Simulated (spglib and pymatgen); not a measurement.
```cif
data_Nb4Pd18Zr2
_chemical_formula_sum 'Zr2 Nb4 Pd18'
_space_group_name_H-M_alt 'I4/mmm'
_space_group_IT_number 139
_space_group_name_Hall '-I 4 2'
_cell_length_a 3.97090
_cell_length_b 3.97090
_cell_length_c 24.39014
_cell_angle_alpha 90.000
_cell_angle_beta 90.000
_cell_angle_gamma 90.000
loop_
_atom_site_label
_atom_site_type_symbol
_atom_site_symmetry_multiplicity
_atom_site_Wyckoff_symbol
_atom_site_fract_x
_atom_site_fract_y
_atom_site_fract_z
_atom_site_occupancy
Zr1 Zr 2 a 0.00000 0.00000 0.00000 1
Nb1 Nb 4 e 0.00000 0.00000 0.33308 1
Pd1 Pd 8 g 0.00000 0.50000 0.08614 1
Pd2 Pd 4 d 0.00000 0.50000 0.25000 1
Pd3 Pd 2 b 0.00000 0.00000 0.50000 1
Pd4 Pd 4 e 0.00000 0.00000 0.16822 1
```

Compute the powder pattern for Cu Kα radiation (λ = 1.54184 Å).

Simulated powder pattern, Cu Kα, λ = 1.54184 Å (kinematic, ideal powder, no thermal factors, no anomalous dispersion; the 30 strongest lines at most, above 1 %, up to 2θ = 90°):

| 2θ (°) | I/Imax (%) | hkl |
|---|---|---|
| 38.99 | 100 | (116) |
| 44.58 | 17 | (0 0 12) |
| 45.70 | 31 | (200) |
| 65.75 | 20 | (2 0 12) |
| 66.61 | 9.6 | (220) |
| 78.36 | 12 | (1 1 18) |
| 79.97 | 23 | (316) |
| 83.73 | 10 | (2 2 12) |

The structure is the DFT-relaxed one (GGA, GGA+U or r2SCAN) of Materials Project entry mp-1215244. Analysis: spglib and pymatgen, 0.01 Å.
